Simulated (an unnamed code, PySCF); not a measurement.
Gas-phase reaction (SMILES): OB(O)c1ccccc1 [phenylboronic acid] + [H][H] (H2) -> OBO [boronic acid] + c1ccccc1 [benzene]; hydrogen cleaves one B-C bond, a model of a ligand-exchange step.

Each molecule is optimised on its own at B3LYP-D3(BJ)/def2-TZVP (unnamed code), one conformer each, not searched for the lowest. Valence correlation only, unless marked. No spin-orbit coupling. Non-relativistic. Basis-set limits of correlation are two-point, X^-3; Hartree-Fock from the larger set. The bracket is a focal-point correction in the basis named. Unstable Hartree-Fock reference: OB(O)c1ccccc1, c1ccccc1. Thermal terms are rigid-rotor harmonic-oscillator values from B3LYP-D3(BJ) frequencies (unnamed code or PySCF) at 298.15 K and 1 atm. 1 Eh = 627.5095 kcal/mol.

```
species        E, RI-MP2/CBS(cc-pVTZ,cc-pVQZ)+[CCSD(T)-MP2]/cc-pVTZ (unnamed code) (Eh)  E, PBE0-D4/def2-TZVPD (unnamed code + dftd4) (Eh)  H - E (Eh)
-------------  ------------------------------------------------------------------  -------------------------------------------  ----------
OB(O)c1ccccc1                                                          -407.79327                                   -407.97057     0.13358
[H][H] (H2)                                                              -1.17529                                     -1.16831     0.01336
OBO                                                                    -177.04870                                   -177.08602     0.04694
c1ccccc1                                                               -231.92167                                   -232.05492     0.10557
```

Work out ΔE and ΔH at 298.15 K at the first level, then ΔH at the second.


1. ΔE = [(-177.04870) + (-231.92167)] - [(-407.79327) + (-1.17529)] = -0.00181 Eh = -1.1 kcal/mol at RI-MP2/CBS(cc-pVTZ,cc-pVQZ)+[CCSD(T)-MP2]/cc-pVTZ.
2. The terms H - E add up to 0.00557 Eh, so ΔH = (-0.00181 + (0.00557))×627.5095 = 2.4 kcal/mol.
3. At PBE0-D4/def2-TZVPD the same steps give ΔE = -1.3 and ΔH = 2.2 kcal/mol, a shift of -0.2 from the first level.
4. These values are not checked against measurement here, since the tables used lack a sound gas-phase enthalpy of formation for at least one species.
